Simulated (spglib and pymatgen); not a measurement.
A powder of NaPrSe₂ is trigonal.

Simulated powder pattern, Ag Kα, λ = 0.560885 Å (kinematic, ideal powder, no thermal factors, no anomalous dispersion; the 18 strongest lines at most, above 1 %, up to 2θ = 30°):

| 2θ (°) | I/Imax (%) |
|---|---|
| 4.64 | 33 |
| 8.77 | 19 |
| 10.63 | 100 |
| 11.60 | 7.5 |
| 13.87 | 9.3 |
| 14.98 | 41 |
| 15.12 | 39 |
| 15.69 | 11 |
| 18.40 | 23 |
| 18.63 | 7.2 |
| 19.15 | 4.6 |
| 21.34 | 15 |
| 23.81 | 21 |
| 23.99 | 20 |
| 26.10 | 7.9 |
| 26.18 | 15 |
| 26.43 | 7.2 |
| 27.85 | 3.5 |

Q: Assign Miller indices and find the cell.

A: Centring R, a = 4.3032 Å, b = 4.3032 Å, c = 20.7906 Å, α = 90.00°, β = 90.00°, γ = 120.00°. Lines: 4.64° (0003), 8.77° (1 0 -1 1), 10.63° (1 0 -1 4), 11.60° (0 1 -1 5), 13.87° (1 0 -1 7), 14.98° (1 1 -2 0), 15.12° (0 1 -1 8), 15.69° (1 1 -2 3), 18.40° (0 2 -2 4), 18.63° (0 0 0 12), 19.15° (0 1 -1 11), 21.34° (2 0 -2 8), 23.81° (2 1 -3 4), 23.99° (1 1 -2 12), 26.10° (3 0 -3 0), 26.18° (1 2 -3 8), 26.43° (1 0 -1 16), 27.85° (1 1 -2 15). The structure behind the pattern has space group R-3m, hexagonal axes (No. 166); the lines alone need not fix it.

Coordinates from mp-999461 of the Materials Project (computed, not measured). Worked out with spglib and pymatgen to 0.01 Å.
